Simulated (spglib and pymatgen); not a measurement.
Input:

```yaml
crystal:
  lattice:
    - [8.11543, 0.00000, 0.00000]
    - [-4.05772, 7.02817, 0.00000]
    - [0.00000, 0.00000, 7.20733]
  atoms:
    - { symbol: Cs, position: [0.31084, 0.15542, 0.75000] }
    - { symbol: Cs, position: [0.68916, 0.84458, 0.25000] }
    - { symbol: Cs, position: [0.15542, 0.31084, 0.25000] }
    - { symbol: Cs, position: [0.84458, 0.68916, 0.75000] }
    - { symbol: Cs, position: [0.84458, 0.15542, 0.75000] }
    - { symbol: Cs, position: [0.15542, 0.84458, 0.25000] }
    - { symbol: I, position: [0.66667, 0.33333, 0.25000] }
    - { symbol: I, position: [0.33333, 0.66667, 0.75000] }
    - { symbol: O, position: [0.00000, 0.00000, 0.50000] }
    - { symbol: O, position: [0.00000, 0.00000, 0.00000] }
```

Question: Reduce this cell to its standard setting and name the space group.

Answer: Hexagonal, point group 6/mmm, Pearson symbol hP10; the primitive cell holds 10 atoms. Sites, in one of the equivalent choices of origin:

Space group P6₃/mmc (No. 194); a = b = 8.1154 Å, c = 7.2073 Å, α = β = 90.00°, γ = 120.00°

```json
[
 {"atom": "Cs", "site": "6h", "symmetry": "mm2", "x": "0.1554", "y": "0.3108", "z": "0.2500"},
 {"atom": "I", "site": "2d", "symmetry": "-6m2", "x": "0.6667", "y": "0.3333", "z": "0.2500"},
 {"atom": "O", "site": "2a", "symmetry": "-3m.", "x": "0.0000", "y": "0.0000", "z": "0.0000"}
]
```

The structure is the DFT-relaxed one (GGA, GGA+U or r2SCAN) of Materials Project entry mp-1206444. (spglib and pymatgen; tolerance 0.01 Å.)
